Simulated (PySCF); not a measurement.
Gas-phase reaction: 4 GeH₂F₂ → GeF₃ + 5 F + Ge₃H₈

Computed with PySCF and rigid-rotor harmonic-oscillator thermochemistry at 1 bar. † marks an energy on the PBE0/def2-TZVP geometry and frequencies; other levels use their own. MP2 and CCSD(T) freeze the core. 6-31G* has spherical d functions here. Open shells (unrestricted): GeF₃ (multiplicity 2), F (multiplicity 2); the rest are closed-shell singlets. Spin-orbit splitting is ignored; it lowers the true energy and changes the entropy of F. B3LYP is the form with VWN-RPA correlation. Ge: all electrons, no relativistic terms. GeH₂F₂, GeF₃: computed as isolated molecules; such fragments, hydroxides, amides, oligomers or adducts are transient or little studied in the gas. MP2 isn't extrapolated to the basis-set limit. CCSD(T) isn't extrapolated to the basis-set limit.

```
level               ΔH°(298 K), kJ
------------------  --------------
B3LYP/def2-TZVP†        (withheld)
BLYP/def2-TZVP†         (withheld)
CCSD(T)/def2-SVP†             1964
HF/6-31G*                     1413
HF/def2-TZVP†                 1496
M06-2X/def2-TZVP†             2175
MP2/def2-TZVPP†         (withheld)
PBE/def2-SVP                  2142
r2SCAN/def2-TZVP†             2076
LDA/def2-TZVP†                2452
ωB97X-V/def2-TZVP†      (withheld)
```

Problem. What belongs in the gaps?

Solution. 
- B3LYP/def2-TZVP†, ΔH°(298 K), kJ: 2065
- BLYP/def2-TZVP†, ΔH°(298 K), kJ: 2109
- MP2/def2-TZVPP†, ΔH°(298 K), kJ: 2205
- ωB97X-V/def2-TZVP†, ΔH°(298 K), kJ: 2100
